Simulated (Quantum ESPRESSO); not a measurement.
```yaml
crystal:
  lattice:
    - [0.00000, 5.61882, 5.61882]
    - [5.61882, 0.00000, 5.61882]
    - [5.61882, 5.61882, 0.00000]
  atoms:
    - { symbol: K, position: [0.50000, 0.50000, 0.50000] }
    - { symbol: Cs, position: [0.75000, 0.75000, 0.75000] }
    - { symbol: Cs, position: [0.25000, 0.25000, 0.25000] }
    - { symbol: Lu, position: [0.00000, 0.00000, 0.00000] }
    - { symbol: Cl, position: [0.76989, 0.23011, 0.23011] }
    - { symbol: Cl, position: [0.23011, 0.76989, 0.76989] }
    - { symbol: Cl, position: [0.23011, 0.76989, 0.23011] }
    - { symbol: Cl, position: [0.76989, 0.23011, 0.76989] }
    - { symbol: Cl, position: [0.23011, 0.23011, 0.76989] }
    - { symbol: Cl, position: [0.76989, 0.76989, 0.23011] }
```
Geometry: a computed entry of the Materials Project; it was not checked against measured cells. It is Cs2KLuCl6 in Fm-3m; whether this form has been observed was not checked. Stability against distortions was not tested. Forces on the atoms reach 0.23 eV/Å at this level. The run has no spin polarisation.

A lattice sum over point charges, one formal value an element (Cs +1, K +1, Lu +3, Cl -1), with no Sternheimer factor, costs far less than a self-consistent run. Taken along the main axis of each site's self-consistent tensor, it gives:

```tsv
site	V along that axis, point charges (a.u.)
Cl (atoms 5, 6, 7, 8, 9, 10)	0.044
```

### Question
How do the values of a PBE PAW density (pw.x of a modified build of Quantum ESPRESSO, JTH datasets) with the all-electron reconstruction of Petrilli and co-workers compare?

### Answer
| site | Vzz, PAW (a.u.) | PAW over point charges |
|---|---|---|
| Cl | 0.415 | 9.4 |
  Cores are frozen. Against all-electron runs on small test molecules, this scheme's |Vzz| missed by −3 to −9 % on Cl.
